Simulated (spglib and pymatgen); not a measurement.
Space group R-3c, hexagonal axes (No. 167); a = b = 5.3310 Å, c = 12.8897 Å, α = β = 90.00°, γ = 120.00°

```tsv
atom	site	symmetry	x	y	z
Nd	6a	32	0.0000	0.0000	0.2500
Al	6b	-3.	0.0000	0.0000	0.0000
O	18e	.2	0.5491	0.5491	0.2500
```

Q: Compute the powder pattern for neutron radiation (λ = 1.5401 Å).

A: Simulated powder pattern, neutron, λ = 1.5401 Å (kinematic, ideal powder, no thermal factors, coherent scattering alone; the 30 strongest lines at most, above 1 %, up to 2θ = 90°):

```csv
2θ (°),d (Å),I/Imax (%),hkl
33.58,2.666,6.4,(1 1 -2 0)
33.89,2.642,9.4,(1 0 -1 4)
39.75,2.265,19,(1 1 -2 3)
41.51,2.173,71,(2 0 -2 2)
42.01,2.148,29,(0006)
48.45,1.877,100,(0 2 -2 4)
52.89,1.729,9.6,(2 1 -3 1)
54.82,1.673,1.0,(1 1 -2 6)
60.05,1.539,10,(3 0 -3 0)
60.24,1.534,9.5,(2 1 -3 4)
60.82,1.521,3.4,(0 1 -1 8)
64.40,1.445,7.1,(1 2 -3 5)
70.59,1.333,41,(2 2 -4 0)
71.30,1.321,56,(2 0 -2 8)
74.36,1.274,21,(1 3 -4 1)
74.88,1.267,5.8,(2 1 -3 7)
75.23,1.262,7.1,(1 1 -2 9)
75.63,1.256,1.2,(3 1 -4 2)
75.98,1.251,1.4,(3 0 -3 6)+(0 3 -3 6)
80.65,1.190,2.2,(1 3 -4 4)
81.16,1.184,6.4,(1 2 -3 8)
84.36,1.147,19,(3 1 -4 5)
85.34,1.136,13,(0 4 -4 2)
85.68,1.133,32,(2 2 -4 6)
86.35,1.125,25,(0 2 -2 10)
```

Coordinates from mp-5899 of the Materials Project (computed, not measured). Worked out with spglib and pymatgen to 0.01 Å.
